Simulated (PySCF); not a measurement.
Cartesian coordinates (Å):
SMILES: CC(C)O
```xyz
12

C     -1.3368     0.3313     0.1745
C      0.1037     0.3256    -0.3011
C      0.8058    -0.9962    -0.0210
O      0.7566     1.4084     0.3718
H     -1.7984     1.2990    -0.0232
H     -1.3787     0.1441     1.2493
H     -1.9134    -0.4410    -0.3369
H      0.1198     0.5144    -1.3836
H      0.8030    -1.2056     1.0505
H      0.3080    -1.8193    -0.5380
H      1.8438    -0.9695    -0.3630
H      1.6866     1.4087     0.1208
```
Charge 0, multiplicity 1.

What is the computed HOMO–LUMO gap, dipole moment, total energy, LUMO and HOMO (PySCF 2.14.0 with PBE-D3(BJ)/def2-TZVP // B3LYP-D3(BJ)/def2-TZVP)?


```yaml
HOMO–LUMO gap: 6.23 eV
dipole_moment: 1.53 D
total_energy: -194.1879 Ha
LUMO: 0.14 eV
HOMO: -6.09 eV
```
